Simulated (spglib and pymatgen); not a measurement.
Space group Cmcm (No. 63); a = 4.420 Å, b = 11.195 Å, c = 8.364 Å, α = β = γ = 90.00°

```tsv
atom	site	symmetry	x	y	z
Sr	4c	m2m	0.0000	0.5650	0.2500
Tl	8f	m..	0.0000	0.1461	0.5511
Pt	4c	m2m	0.0000	0.2787	0.2500
```

Question: How many optical modes are there at Γ, of which symmetry, and which show in IR and Raman spectra?

Answer: Point group mmm, 8 atoms in the primitive cell, 24 modes. Γ = 4Ag + 3B1g + B2g + 4B3g + Au + 4B1u + 4B2u + 3B3u. Acoustic: B1u + B2u + B3u. IR active: 3B1u + 3B2u + 2B3u. Raman active: 4Ag + 3B1g + B2g + 4B3g. Silent: Au. (Labels as in phonopy's character tables, standard setting.)

Question: Can this crystal be polar, piezoelectric or chiral, and how many independent tensor components has it?

Answer: 
```
Property                                                                                Value
------------------------  -------------------------------------------------------------------
Point group                                                                               mmm
Centre of inversion                                                                       yes
Chiral (Sohncke) group                                                                     no
Spontaneous polarisation                                                            forbidden
Dielectric tensor                                       3 independent; non-zero ε11, ε22, ε33
Piezoelectric tensor                                                                 all zero
Elastic tensor            9 independent; non-zero C11, C12, C13, C22, C23, C33, C44, C55, C66
```

(Cartesian frame: a along x, b in the xy plane; Voigt indices.)

The structure is the DFT-relaxed one (GGA, GGA+U or r2SCAN) of Materials Project entry mp-1206544. (spglib and pymatgen; tolerance 0.01 Å.)
